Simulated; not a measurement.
# Gaps and decay in KF/AgCl stacks, part 2 of 3

Wanted: band edges and complex bands along the stacking of KF/AgCl. The crystals are KF rock salt(001) and AgCl rock salt(001), on a common net of side 3.833 Å (+0.0 % and -3.4 % against typed lattice constants near PBE's). Layer spacings come from each crystal relaxed along the normal on that net, and the joins take the mean spacing. The stacks are then relaxed. The first steps treat the bulk crystals alone. r2SCAN has lattice constants of its own, so the true strain differs.

r2SCAN DFT, plane waves, PAW files (the session's first sound run).

So far, gap on path (eV): step 3 (the bulk crystal and its band edges, strain 0.0001, crystal KF rock salt(001)) 6.71; step 5 (the bulk crystal and its band edges, strain -0.0337, crystal AgCl rock salt(001)) 1.32; step 7 (band edges of the superlattice, atomic layers of each crystal 4×4, k-mesh 6×6×2) 1.54.

### 8. Minibands and complex bands along the stacking, atomic layers of each crystal 4×4, k-mesh 6×6×2

This step: r2SCAN DFT, plane waves, PAW files; complex bands by layer matching along the plane's normal.

The whole cell is now the period, so open channels are minibands and Im kz is the decay through the stack.

File input.yaml:

```yaml
crystal:
  lattice:
    - [3.833, 0.0, 0.0]
    - [0.0, 3.833, 0.0]
    - [0.0, 0.0, 21.9582779754]
  atoms:
    - { symbol: F, position: [0.0, 0.0, -3.91689e-05] }
    - { symbol: K, position: [0.5, 0.5, 0.0034588111] }
    - { symbol: F, position: [0.5, 0.5, 0.1217310945] }
    - { symbol: K, position: [0.0, 0.0, 0.1202121448] }
    - { symbol: F, position: [0.0, 0.0, 0.2390068322] }
    - { symbol: K, position: [0.5, 0.5, 0.2405257819] }
    - { symbol: F, position: [0.5, 0.5, 0.3607770957] }
    - { symbol: K, position: [0.0, 0.0, 0.3572791156] }
    - { symbol: Cl, position: [0.0, 0.0, 0.4918336929] }
    - { symbol: Ag, position: [0.5, 0.5, 0.4813185207] }
    - { symbol: Cl, position: [0.5, 0.5, 0.6138409484] }
    - { symbol: Ag, position: [0.0, 0.0, 0.6202481165] }
    - { symbol: Cl, position: [0.0, 0.0, 0.7468969783] }
    - { symbol: Ag, position: [0.5, 0.5, 0.7404898103] }
    - { symbol: Cl, position: [0.5, 0.5, 0.8689042339] }
    - { symbol: Ag, position: [0.0, 0.0, 0.879419406] }
kpoints:
  mp_grid: { grid: [6, 6, 2] }
scf:
  occupations: { method: fixed }
  max_iter: 120
hamiltonian:
  xc: r2scan
output:
  eigenvalues: true
  transmission:
    leads: [[0, 0]]
    kpoints: [[0.0, 0.0], [0.0, 0.4922]]
    e_range: [-1.5, 3.04]
    de: 0.06
```

Started as:

```sh
dft run input.yaml --threads 4 --pin off --max-ram 10240MiB --backend cpu --events-out ev --progress --plain --runs-dir out
```

Elapsed: 38 s, on 4 threads of Arm Neoverse V2, shared host; peak memory 1.9 GiB.

This step gave:

| Property | Result |
| --- | --- |
| decay constant at the filling level, zone centre | 0.3277 Å⁻¹ |
| decay constant at the filling level, slowest listed point | 0.3277 Å⁻¹ |

Lower lead, k parallel (0, 0); values up to 0.82073 1/Å, a degenerate pair printed once or twice; energies at which all values exceed this have no row. Im kz of the slowest decaying states against energy, zero at the highest filled level on the SCF mesh:

```
energy (eV)  decay 1 (Å⁻¹)  decay 2 (Å⁻¹)  decay 3 (Å⁻¹)
      -1.50          0.230          0.442          0.687
      -1.38          0.263          0.476          0.710
      -1.26          0.336          0.509          0.730
      -1.14          0.383          0.542          0.747
      -1.02          0.419          0.574          0.762
      -0.90          0.444          0.601          0.775
      -0.78          0.455          0.626          0.787
      -0.66          0.454          0.671          0.797
      -0.54          0.447          0.707          0.807
      -0.42          0.437          0.651          0.815
      -0.30          0.428          0.634              -
      -0.18          0.418          0.627              -
      -0.06          0.408          0.625              -
       0.00          0.403          0.624              -
       0.06          0.398          0.625              -
       0.18          0.388          0.628              -
       0.30          0.378          0.632              -
       0.42          0.367          0.640              -
       0.54          0.355          0.651              -
       0.66          0.342          0.671              -
       0.84           0.32          0.797              -
       0.96          0.303          0.679              -
       1.08          0.284          0.643              -
       1.20          0.260          0.619              -
       1.32          0.230          0.601              -
       1.44          0.182          0.586              -
       1.56         0.0780          0.571              -
       1.68          0.163          0.558              -
       1.80          0.172          0.545              -
       1.92          0.164          0.532              -
       2.04          0.135          0.519              -
       2.16          0.506              -              -
       2.28          0.141          0.492              -
       2.40          0.167          0.477              -
       2.52          0.178          0.462              -
       2.64          0.181          0.444              -
       2.76          0.177          0.425              -
       2.88          0.163          0.403              -
       3.00          0.127          0.376              -
```

Lower lead, k parallel (0, 0.4922); values up to 0.82073 1/Å, a degenerate pair printed once or twice; energies at which all values exceed this have no row. Table of Im kz of the slowest decaying states by energy, zero at the highest filled level on the SCF mesh:

```
energy (eV)  decay 1 (Å⁻¹)  decay 2 (Å⁻¹)  decay 3 (Å⁻¹)  decay 4 (Å⁻¹)
     -1.380          0.242          0.246          0.766              -
     -1.200          0.281          0.284          0.784              -
     -1.020          0.293          0.295          0.800              -
     -0.780          0.272          0.816              -              -
     -0.600          0.245          0.256              -              -
     -0.420          0.327          0.331          0.808              -
     -0.180          0.373          0.377          0.745              -
      0.000          0.396          0.400          0.529          0.585
      0.180          0.415          0.418          0.787              -
      0.420          0.434          0.437              -              -
      0.600          0.446          0.449              -              -
      0.780          0.456          0.458              -              -
      1.020          0.467          0.469              -              -
      1.200          0.473          0.476              -              -
      1.380          0.479          0.481              -              -
      1.620          0.484          0.486              -              -
      1.800          0.487          0.489              -              -
      1.980          0.489          0.491              -              -
      2.220          0.490          0.491              -              -
      2.400          0.489          0.490              -              -
      2.580          0.488          0.488              -              -
      2.820          0.483              -              -              -
      3.000          0.478              -              -              -
```

At the listed wavevectors the last open channel is at -0.66 eV and the next at +2.16 eV on the grid, wider than the gap, since narrow bands can fall between grid energies. At +0.78 eV, the grid energy nearest the filling level (the middle of the gap on the SCF mesh), the slowest state at the listed wavevectors decays with κ = 0.328 Å⁻¹, its amplitude falling by e over 3.1 Å.

### 9. Relaxing the interfaces, stack KF 1 / AgCl 2, atomic layers of each crystal 1×2

This step: r2SCAN DFT, plane waves, PAW files.

System of this step: KF (1) / AgCl (2). The cell holds 6 atoms: 1 F, 1 K, 2 Cl and 2 Ag. Cell: a = 3.833 Å, b = 3.833 Å, c = 8.768 Å, α = 77.4°, β = 77.4°, γ = 90.0°. Regions: 0: KF, 2 atoms (1 F and 1 K); 1: AgCl, 4 atoms (2 Cl and 2 Ag). The structure's axis is c.

File input.yaml:

```yaml
crystal:
  lattice:
    - [3.833, 0.0, 0.0]
    - [0.0, 3.833, 0.0]
    - [1.9165, 1.9165, 8.3387444304]
  atoms:
    - { symbol: F, position: [0.0, 0.0, 0.0] }
    - { symbol: K, position: [0.5, 0.5, 0.0] }
    - { symbol: Cl, position: [0.3354197823, 0.3354197823, 0.3291604353] }
    - { symbol: Ag, position: [-0.1645802177, -0.1645802177, 0.3291604353] }
    - { symbol: Cl, position: [-0.3354197823, -0.3354197823, 0.6708395647] }
    - { symbol: Ag, position: [0.1645802177, 0.1645802177, 0.6708395647] }
kpoints:
  mp_grid: { grid: [6, 6, 4] }
scf:
  occupations: { method: fixed }
  max_iter: 120
hamiltonian:
  xc: r2scan
output:
  eigenvalues: false
  forces: true
relax:
  f_tol: 0.02
  max_steps: 40
```

Wall time 23 s (4 threads); peak memory 0.8 GiB.

Step by step:

```
step  energy less that of the first step (eV)  largest force component (eV/Å)
   1                                   0.0000                          0.8861
   2                                  -0.1548                          0.2293
   3                                  -0.1710                          0.1397
   4                                  -0.1799                          0.0112
   5                                  -0.1799                          0.0111
```

The atoms that moved most (Å):

```
atom     dx     dy      dz  length
 Cl3  0.000  0.000   0.170   0.170
 Cl5  0.000  0.000  -0.170   0.170
 Ag6  0.000  0.000   0.161   0.161
 Ag4  0.000  0.000  -0.161   0.161
```

The relaxed structure:

```xyz
6
Lattice="3.8330 0.0000 0.0000 0.0000 3.8330 0.0000 1.9165 1.9165 8.3387" Properties=species:S:1:pos:R:3 pbc="T T T"
F     0.0000    0.0000    0.0000
K     1.9165    1.9165    0.0000
Cl    1.9165    1.9165    2.9148
Ag    0.0000    0.0000    2.5835
Cl    0.0000    0.0000    5.4240
Ag    1.9165    1.9165    5.7552
```

This step gave:

```yaml
free_energy: -19732.3571 eV
fermi_energy: 6.656 eV
```

The largest force component on a free atom ends at 0.011 eV/Å.

### 10. Band edges of the superlattice, atomic layers of each crystal 1×2, k-mesh 6×6×4

Another period, with its own band edges.

File input.yaml:

```yaml
crystal:
  lattice:
    - [3.833, 0.0, 0.0]
    - [0.0, 3.833, 0.0]
    - [1.9165, 1.9165, 8.3387444304]
  atoms:
    - { symbol: F, position: [0.0, 0.0, 0.0] }
    - { symbol: K, position: [0.5, 0.5, 0.0] }
    - { symbol: Cl, position: [0.3252264584, 0.3252264584, 0.3495468289] }
    - { symbol: Ag, position: [-0.1549113593, -0.1549113593, 0.3098224773] }
    - { symbol: Cl, position: [-0.3252264584, -0.3252264584, 0.6504531711] }
    - { symbol: Ag, position: [0.1549113593, 0.1549113593, 0.6901775227] }
kpoints:
  mp_grid: { grid: [6, 6, 4] }
  band_path: { path: [VBM, CBM], npoints: 24 }
scf:
  occupations: { method: fixed }
  max_iter: 120
hamiltonian:
  xc: r2scan
output:
  eigenvalues: true
  write_potential: true
  write_density: true
  volumetric_format: npy
```

The job ended after 28 s (4 threads; peak memory 0.77 GiB).

This step gave:

* gap on the k-mesh: 1.704 eV
* gap on path: 1.701 eV, by band count; negative where bands overlap
* edge places on path: 0, 0.7940 1/A along the path

Electronic bands along the path, in eV, zero at the Fermi level (highest filled level under fixed occupations); v1 is the highest filled band, c1 the lowest empty one:

```
  point     v4     v3     v2     v1    c1    c2    c3    c4
    VBM  -1.05  -0.64  -0.01   0.00  4.89  5.09  5.58  6.09
halfway  -1.24  -1.10  -1.00  -0.87  3.15  4.27  6.58  7.10
    CBM  -2.02  -2.02  -1.74  -1.61  1.70  3.47  6.59  6.97
```

The searched edges give 1.70 eV, against 1.70 eV on the mesh.

### 11. Minibands and complex bands along the stacking, atomic layers of each crystal 1×2, k-mesh 6×6×4

This step: r2SCAN DFT, plane waves, PAW files; complex bands by layer matching along the plane's normal.

Edit input.yaml of step 10 so:

```diff
@@ -14,3 +14,2 @@
   mp_grid: { grid: [6, 6, 4] }
-  band_path: { path: [VBM, CBM], npoints: 24 }
 scf:
@@ -22,4 +21,6 @@
   eigenvalues: true
-  write_potential: true
-  write_density: true
-  volumetric_format: npy
+  transmission:
+    leads: [[0, 0]]
+    kpoints: [[0.0, 0.0], [0.0, 0.4844]]
+    e_range: [-1.5, 3.2]
+    de: 0.07
```

It took 13 s on 4 threads; peak memory 0.89 GiB.

Numbers from this step:

```
decay constant at the filling level, zone centre          : 0.2825 Å⁻¹
decay constant at the filling level, slowest listed point : 0.2825 Å⁻¹
```

Lower lead, k parallel (0, 0); values up to 1.5 1/Å, a degenerate pair printed once or twice; energies at which all values exceed this have no row. Table of Im kz of the slowest decaying states by energy, zero at the highest filled level on the SCF mesh:

```
energy (eV)  decay 1 (Å⁻¹)  decay 2 (Å⁻¹)  decay 3 (Å⁻¹)  decay 4 (Å⁻¹)
      -1.50          0.345          0.467          0.761           1.08
      -1.29          0.409          0.549          0.793           1.03
      -1.15          0.133          0.444          0.589          0.811
      -0.94          0.271          0.490          0.637          0.835
      -0.73          0.377          0.530          0.675          0.839
      -0.59          0.452          0.549          0.696          0.771
      -0.38          0.536          0.582          0.682          0.723
      -0.17          0.465          0.660          0.692          0.745
      -0.03          0.429          0.675          0.719          0.758
       0.18          0.388          0.671          0.765          0.775
       0.39          0.355          0.652          0.789          0.812
       0.53          0.335          0.636          0.797          0.840
       0.74          0.304          0.613          0.807          0.877
       0.95          0.271          0.590          0.816          0.907
       1.16          0.233          0.568          0.824          0.931
       1.30          0.203          0.554          0.828          0.945
       1.51          0.143          0.534          0.833          0.949
       1.72          0.513          0.837          0.951          0.977
       1.86          0.499          0.839          0.952          0.985
       2.07          0.478          0.841          0.953          0.995
       2.28          0.456          0.843          0.953           1.00
       2.42          0.440          0.843          0.952           1.01
       2.63         0.0193          0.417          0.843          0.951
       2.84          0.392          0.842          0.949           1.02
       2.98          0.376          0.841          0.948           1.02
       3.19          0.352          0.839          0.945           1.02
```

Lower lead, k parallel (0, 0.4844); values up to 1.5 1/Å, a degenerate pair printed once or twice; energies at which all values exceed this have no row. Im kz of the slowest decaying states against energy, zero at the highest filled level on the SCF mesh:

```
energy (eV)  decay 1 (Å⁻¹)  decay 2 (Å⁻¹)  decay 3 (Å⁻¹)  decay 4 (Å⁻¹)
    -1.5000          0.222          0.230          0.611          0.625
    -1.2200          0.159          0.159          0.680          0.688
    -1.0100          0.710          0.717          0.867          0.948
    -0.7300         0.0811          0.739          0.744           1.01
    -0.5200          0.137          0.166          0.755          0.759
    -0.2400          0.247          0.264          0.738          0.771
    -0.0300          0.292          0.307          0.388          0.515
     0.2500          0.335          0.348          0.695          0.713
     0.5300          0.367          0.380          0.760          0.776
     0.7400          0.386          0.399          0.786          0.800
     1.0200          0.408          0.420          0.803          0.804
     1.2300          0.421          0.434          0.804          0.805
     1.5100          0.436          0.449          0.805          0.805
     1.7200          0.445          0.459          0.804          0.805
     2.0000          0.455          0.471          0.803          0.803
     2.2800          0.462          0.480          0.801          0.803
     2.4900          0.466          0.486          0.800          0.803
     2.7700          0.469          0.492            0.8          0.804
     2.9800          0.470          0.496          0.802          0.809
```

At the listed wavevectors the last open channel is at -0.66 eV and the next at +1.72 eV on the grid, wider than the gap, since narrow bands can fall between grid energies. At +0.88 eV, the grid energy nearest the filling level (the middle of the gap on the SCF mesh), the slowest state at the listed wavevectors decays with κ = 0.282 Å⁻¹, its amplitude falling by e over 3.5 Å.

### 12. Relaxing the interfaces, stack KF 3 / AgCl 3, atomic layers of each crystal 3×3

This step: r2SCAN DFT, plane waves, PAW files.

System of this step: KF (3) / AgCl (3). The cell holds 12 atoms: 3 F, 3 K, 3 Cl and 3 Ag. Cell: a = 3.833 Å, b = 3.833 Å, c = 16.469 Å, α = 90.0°, β = 90.0°, γ = 90.0°. Regions: 0: KF, 6 atoms (3 F and 3 K); 1: AgCl, 6 atoms (3 Cl and 3 Ag). The structure's axis is c.

File input.yaml:

```yaml
crystal:
  lattice:
    - [3.833, 0.0, 0.0]
    - [0.0, 3.833, 0.0]
    - [0.0, 0.0, 16.4687084816]
  atoms:
    - { symbol: F, position: [0.0, 0.0, 0.0] }
    - { symbol: K, position: [0.5, 0.5, 0.0] }
    - { symbol: F, position: [0.5, 0.5, 0.1603279674] }
    - { symbol: K, position: [0.0, 0.0, 0.1603279674] }
    - { symbol: F, position: [0.0, 0.0, 0.3206559349] }
    - { symbol: K, position: [0.5, 0.5, 0.3206559349] }
    - { symbol: Cl, position: [0.5, 0.5, 0.4873226016] }
    - { symbol: Ag, position: [0.0, 0.0, 0.4873226016] }
    - { symbol: Cl, position: [0.0, 0.0, 0.6603279674] }
    - { symbol: Ag, position: [0.5, 0.5, 0.6603279674] }
    - { symbol: Cl, position: [0.5, 0.5, 0.8333333333] }
    - { symbol: Ag, position: [0.0, 0.0, 0.8333333333] }
kpoints:
  mp_grid: { grid: [6, 6, 2] }
scf:
  occupations: { method: fixed }
  max_iter: 120
hamiltonian:
  xc: r2scan
output:
  eigenvalues: false
  forces: true
relax:
  f_tol: 0.02
  max_steps: 40
```

It took 36 s on 4 threads; peak memory 1.3 GiB.

The steps of the relaxation:

```
step  energy less that of the first step (eV)  largest force component (eV/Å)
   1                                   0.0000                          0.8826
   2                                  -0.0023                          0.9703
   3                                  -0.1638                          0.1020
   4                                  -0.1671                          0.0319
   5                                  -0.1673                          0.0160
```

The run keeps the 16 symmetry operations that it works with, so distortions that break them were not tested.

The atoms that moved most (Å):

```
atom     dx     dy      dz  length
Cl11  0.000  0.000  -0.111   0.111
 Cl7  0.000  0.000   0.111   0.111
  K6  0.000  0.000  -0.079   0.079
  K2  0.000  0.000   0.079   0.079
 Ag8  0.000  0.000  -0.065   0.065
Ag12  0.000  0.000   0.065   0.065
  F5  0.000  0.000  -0.006   0.006
  F1  0.000  0.000   0.006   0.006
```

The largest force component on a free atom ends at 0.016 eV/Å.

(Continued in part 3 of 3.)

[Logs are printed without paths, hosts, clocks, repeated set-up lines and the standing remarks that a program may print on its own settings, such as how far it seeks lower states.]

[Hosts, paths, dates, database ids (printed as entryN), source tags and the programs' standing remarks are cut or masked in the printed files.]
